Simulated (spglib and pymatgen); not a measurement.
Film: K2RhF6, P-3m1 (No. 164), a = b = 5.6953 Å, c = 4.6070 Å, α = β = 90.00°, γ = 120.00°.

Substrate: Ge, Fd-3m, origin choice 1 (No. 227), a = b = c = 5.6749 Å, α = β = γ = 90.00°; face (001).

Task: Find a small coincidence cell for low-index faces of K2RhF6 on Ge (001), and its misfit.

Result: This is not unique; one that fits is lattice matching after Zur and McGill, cells up to 250 Å², about 3 % in length and 1 % in angle, strain as put on the film; geometry alone, chemistry at the interface ignored.

| film face | film meshes | substrate meshes | area (Å²) | side 1 (Å) | side 2 (Å) | angle (°) | strain 1 (%) | strain 2 (%) |
|---|---|---|---|---|---|---|---|---|
| (001) | 8 | 14 | 225.4 | 5.67 | 39.72 | 90.0 | -0.4 | +0.7 |
| (100) | 5 | 8 | 128.8 | 5.67 | 22.70 | 90.0 | -0.4 | -1.5 |
| (110) | none | – | – | – | – | – | – | – |
| (012) | none | – | – | – | – | – | – | – |

Ge: Structure: Materials Project mp-32, relaxed with DFT.

Structure: Materials Project mp-8018, relaxed with DFT. (spglib and pymatgen; tolerance 0.01 Å.)
